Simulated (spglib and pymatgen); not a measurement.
# CsLiSO4 in Pnma

```cif
data_Cs4Li4O16S4
_chemical_formula_sum 'Cs4 Li4 S4 O16'
_space_group_name_H-M_alt 'Pnma'
_space_group_IT_number 62
_space_group_name_Hall '-P 2ac 2n'
_cell_length_a 8.91125
_cell_length_b 5.52170
_cell_length_c 9.72474
_cell_angle_alpha 90.000
_cell_angle_beta 90.000
_cell_angle_gamma 90.000
loop_
_atom_site_label
_atom_site_type_symbol
_atom_site_symmetry_multiplicity
_atom_site_Wyckoff_symbol
_atom_site_fract_x
_atom_site_fract_y
_atom_site_fract_z
_atom_site_occupancy
Cs1 Cs 4 c 0.00270 0.75000 0.28997 1
Li1 Li 4 c 0.17501 0.25000 0.08162 1
S1 S 4 c 0.29148 0.25000 0.41706 1
O1 O 4 c 0.23293 0.25000 0.27385 1
O2 O 4 c 0.45780 0.25000 0.41522 1
O3 O 8 d 0.23469 0.03004 0.49020 1
```

### Question
Decompose the zone-centre vibrations into irreducible representations and say which are IR or Raman active.

### Answer
Point group mmm, 28 atoms in the primitive cell, 84 modes. Γ = 13Ag + 8B1g + 13B2g + 8B3g + 8Au + 13B1u + 8B2u + 13B3u. Acoustic: B1u + B2u + B3u. IR active: 12B1u + 7B2u + 12B3u. Raman active: 13Ag + 8B1g + 13B2g + 8B3g. Silent: 8Au. (Labels as in phonopy's character tables, standard setting.)

Coordinates from mp-6597 of the Materials Project (computed, not measured). (spglib and pymatgen; tolerance 0.01 Å.)
